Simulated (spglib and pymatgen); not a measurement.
**BaZnCuF7 in P2₁/c**

```cif
data_Ba4Cu4F28Zn4
_chemical_formula_sum 'Ba4 Zn4 Cu4 F28'
_space_group_name_H-M_alt 'P21/c'
_space_group_IT_number 14
_space_group_name_Hall '-P 2ybc'
_cell_length_a 5.61482
_cell_length_b 9.97958
_cell_length_c 9.62970
_cell_angle_alpha 90.000
_cell_angle_beta 93.268
_cell_angle_gamma 90.000
loop_
_atom_site_label
_atom_site_type_symbol
_atom_site_symmetry_multiplicity
_atom_site_Wyckoff_symbol
_atom_site_fract_x
_atom_site_fract_y
_atom_site_fract_z
_atom_site_occupancy
Ba1 Ba 4 e 0.74050 0.18210 0.00050 1
Zn1 Zn 4 e 0.30270 0.39860 0.18920 1
Cu1 Cu 4 e 0.19440 0.11280 0.31230 1
F1 F 4 e 0.10790 0.55690 0.12220 1
F2 F 4 e 0.63930 0.45120 0.12950 1
F3 F 4 e 0.47470 0.20730 0.25180 1
F4 F 4 e 0.11140 0.04240 0.13430 1
F5 F 4 e 0.26050 0.19170 0.49790 1
F6 F 4 e 0.02210 0.27590 0.25270 1
F7 F 4 e 0.38610 0.45760 0.37660 1
```

Question: How many optical modes are there at Γ, of which symmetry, and which show in IR and Raman spectra?

Answer: Point group 2/m, 40 atoms in the primitive cell, 120 modes. Γ = 30Ag + 30Bg + 30Au + 30Bu. Acoustic: Au + 2Bu. IR active: 29Au + 28Bu. Raman active: 30Ag + 30Bg. Silent: none. (Labels as in phonopy's character tables, standard setting.)

Question: State what symmetry allows for the dielectric, piezoelectric and elastic tensors.

Answer: 
```
Item                                                                                                        Result
------------------------  ----------------------------------------------------------------------------------------
Point group                                                                                                    2/m
Centre of inversion                                                                                            yes
Chiral (Sohncke) group                                                                                          no
Spontaneous polarisation                                                                                 forbidden
Dielectric tensor                                                       4 independent; non-zero ε11, ε22, ε33, ε13
Piezoelectric tensor                                                                                      all zero
Elastic tensor            13 independent; non-zero C11, C12, C13, C15, C22, C23, C25, C33, C35, C44, C46, C55, C66
```

(Cartesian frame: b along y, a along x; Voigt indices.)

Coordinates from mp-1041302 of the Materials Project (computed, not measured). (spglib and pymatgen; tolerance 0.01 Å.)
